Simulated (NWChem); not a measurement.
```
               SMILES   formula       geometry optimised at
-  ------------------  --------  --------------------------
A     C1(=C)O[SiH2]C1   C3H6OSi               PBE0/def2-SVP
B  [SiH3][C@@H]1C=CO1   C3H6OSi               PBE0/def2-SVP
C       C1=C[SiH2]OC1   C3H6OSi               PBE0/def2-SVP
D     O1[Si](OC1)(O)F  CH3FO3Si  B3LYP/6-31G* (spherical d)
```

Q: Rank by dipole moment, lowest first, as NWChem gives it at PW6B95/def2-TZVP. Flexible species stand in one conformer each, which need not be the lowest.

A: D (0.69 D), B (1.18 D), C (1.73 D), A (2.14 D)
